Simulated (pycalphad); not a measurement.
**Effect of Cu content in Zn-Cu**

Source of the numbers: pycalphad with the COST 507 light-alloy database (1999); pressure 1 atm. The data set is of 1999 and partly superseded. Phase fractions are per mole of atoms. Kinetics are ignored, which matters at the lower temperatures.

```tsv
alloy	liquidus (K)	first solid	solidus (K)	phases at 350 K
Zn-0.1458Cu (wt.%)	693	hcp (Zn)	693	hcp (Zn) 1.00
Zn-0.4472Cu (wt.%)	693	hcp (Zn)	693	hcp (Zn) 0.98, hcp 0.02
Zn-0.593Cu (wt.%)	693	hcp (Zn)	693	hcp (Zn) 0.97, hcp 0.03
Zn-1.78Cu (wt.%)	700	hcp	694	hcp (Zn) 0.89, hcp 0.11
```

In Cu-Zn the hcp model also describes the ε phase near CuZn₄.
